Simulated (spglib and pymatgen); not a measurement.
Space group P-3m1 (No. 164); a = b = 4.7073 Å, c = 7.7164 Å, α = β = 90.00°, γ = 120.00°

```
atom  site  symmetry       x       y       z
----  ----  --------  ------  ------  ------
Eu      1a      -3m.  0.0000  0.0000  0.0000
Mg      2d       3m.  0.6667  0.3333  0.3691
Sb      2d       3m.  0.3333  0.6667  0.2530
```

In a 2×2×2 supercell of the conventional cell, repeated periodically, the Eu atom at (0.0000, 0.0000, 0.0000) of the first cell is removed; no atom relaxes.

Problem. Give the symmetry of the changed crystal and its independent sites.

Solution. Trigonal, point group -3m (order 12, from 12), Pearson symbol hP39. (No energy is implied.) Sites in one of the equivalent settings:

Space group P-3m1 (No. 164); a = 9.4146 Å, b = 9.4146 Å, c = 15.4328 Å, α = 90.00°, β = 90.00°, γ = 120.00°

| atom | site | symmetry | x | y | z |
|---|---|---|---|---|---|
| Eu | 1b | -3m. | 0.0000 | 0.0000 | 0.5000 |
| Eu | 3e | .2/m. | 0.0000 | 0.5000 | 0.0000 |
| Eu | 3f | .2/m. | 0.5000 | 0.5000 | 0.5000 |
| Mg | 6i | .m. | 0.3333 | 0.1667 | 0.1846 |
| Mg | 6i | .m. | 0.1667 | 0.3333 | 0.3154 |
| Mg | 2d | 3m. | 0.3333 | 0.6667 | 0.1846 |
| Mg | 2d | 3m. | 0.6667 | 0.3333 | 0.3154 |
| Sb | 6i | .m. | 0.1667 | 0.3333 | 0.1265 |
| Sb | 6i | .m. | 0.3333 | 0.1667 | 0.3735 |
| Sb | 2d | 3m. | 0.6667 | 0.3333 | 0.1265 |
| Sb | 2d | 3m. | 0.3333 | 0.6667 | 0.3735 |

Coordinates from mp-582736 of the Materials Project (computed, not measured). Worked out with spglib and pymatgen to 0.01 Å.
